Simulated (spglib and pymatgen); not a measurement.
# Dy2TeO2 structure problem

Space group I4/mmm (No. 139); a = b = 3.911 Å, c = 12.436 Å, α = β = γ = 90.00°

```json
[
 {"atom": "Dy", "site": "4e", "symmetry": "4mm", "x": "0.0000", "y": "0.0000", "z": "0.3371"},
 {"atom": "Te", "site": "2a", "symmetry": "4/mmm", "x": "0.0000", "y": "0.0000", "z": "0.0000"},
 {"atom": "O", "site": "4d", "symmetry": "-4m2", "x": "0.0000", "y": "0.5000", "z": "0.2500"}
]
```

Compute the powder pattern for Cu Kα radiation (λ = 1.54184 Å).

Simulated powder pattern, Cu Kα, λ = 1.54184 Å (kinematic, ideal powder, no thermal factors, no anomalous dispersion; the 30 strongest lines at most, above 1 %, up to 2θ = 90°):

```tsv
2θ (°)	d (Å)	I/Imax (%)	hkl
14.24	6.218	2.9	(002)
23.85	3.731	1.9	(101)
31.45	2.845	100	(103)
32.37	2.766	40	(110)
43.67	2.073	8.8	(006)
43.81	2.066	1.9	(114)
46.43	1.956	20	(200)
55.39	1.659	23	(116)
57.16	1.612	37	(213)
65.64	1.422	11	(206)
67.76	1.383	6.1	(220)
72.56	1.303	8.8	(109)
76.61	1.244	7.8	(303)
77.11	1.237	6.9	(310)
84.16	1.150	5.5	(226)
```

Structure: Materials Project mp-16037, relaxed with DFT. Worked out with spglib and pymatgen to 0.01 Å.
